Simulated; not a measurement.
DFT, PBE, plane waves, the program's default PAW files: Se, atoms displaced (from the phase in space group 148, mp-147) (Se6), 6 atoms. Basis and mesh were picked for this test and aren't claimed converged.

| Property | Result |
|---|---|
| cell | 6.73, 6.73, 6.73 Å; 114.4, 114.4, 114.4° |
| distance to the nearest atom | 2.31 to 2.36 Å |
| task | single point |
| k mesh | 4×4×4 |
| hamiltonian.xc | pbe |
| kind of files | paw |
| scf.occupations.method | fermi_dirac |
| scf.occupations.width | 0.05 eV |
| output.forces | true |
| binding of workers (--pin) | off |
| k-point pools (--kpoint-pools) | 1 |
| memory maximum (--max-ram) | 8GiB |
| accuracy | medium (default) |
| basis.precision | auto (default) |
| basis.xc_grid | 2 (default) |
| scf.mixing.algorithm | auto (default) |
| scf.mixing.preconditioner | auto (default) |
| scf.convergence.dr2_threshold | 1.78726e-07 (default) |
| scf.lower_state_search | light (default) |
| k-points after symmetry | 36 |
| bands at the start | 54 |
| electrons | 96 |
| plane waves at Γ | 3503 |
| cutoff (eV) | 420 |
| FFT grid | 45×45×45 |
| symmetry operations | 1 |

One run each.

All on 4 threads. Base settings, kept where nothing else is said: scf.eigensolver.kind = auto (default), scf.eigensolver.mixed_precision = false (default), scf.eigensolver.cushion = auto (default), scf.eigensolver.full_accuracy = false (default), scf.algorithm = auto (default) (scf.eigensolver.max_subspace_factor, scf.eigensolver.real_solve not set). The settings tried:
- scf.eigensolver.kind = davidson
- scf.eigensolver.kind = davidson, scf.eigensolver.mixed_precision = true
- scf.eigensolver.kind = davidson, scf.eigensolver.max_subspace_factor = 2
- scf.eigensolver.kind = davidson, scf.eigensolver.cushion = true
- scf.eigensolver.real_solve = false
- scf.eigensolver.mixed_precision = true
- scf.eigensolver.kind = davidson, scf.eigensolver.max_subspace_factor = 6
- scf.algorithm = direct_min
- scf.algorithm = density_mixing
- the base settings
- scf.eigensolver.full_accuracy = true

**Question.** Name the extremes by applications of H to a band: fewest, most, and any that don't converge.

**Answer.** Fewest applications of H to a band, with those close behind: scf.eigensolver.real_solve = false (32839); the base settings (32916); scf.algorithm = density_mixing (32916). Most among those that reach the base run's result: scf.algorithm = direct_min (96398). All converged.

| setting | applications of H to a band | SCF iterations (all cycles of the run, searches included) | end |
|---|---|---|---|
| scf.eigensolver.real_solve = false | 32839 | 7 | converged |
| the base settings | 32916 | 7 | converged |
| scf.algorithm = density_mixing | 32916 | 7 | converged |
| scf.eigensolver.kind = davidson, scf.eigensolver.mixed_precision = true | 45337 | 7 | converged |
| scf.eigensolver.mixed_precision = true | 45337 | 7 | converged |
| scf.eigensolver.kind = davidson | 45554 | 7 | converged |
| scf.eigensolver.kind = davidson, scf.eigensolver.max_subspace_factor = 6 | 45554 | 7 | converged |
| scf.eigensolver.kind = davidson, scf.eigensolver.cushion = true | 48641 | 7 | converged |
| scf.eigensolver.kind = davidson, scf.eigensolver.max_subspace_factor = 2 | 57368 | 8 | converged |
| scf.eigensolver.full_accuracy = true | 73410 | 7 | converged |
| scf.algorithm = direct_min | 96398 | 6 | converged |

An iteration's cost differs between solvers, so these counts don't give the time.

Keys are those of the program.
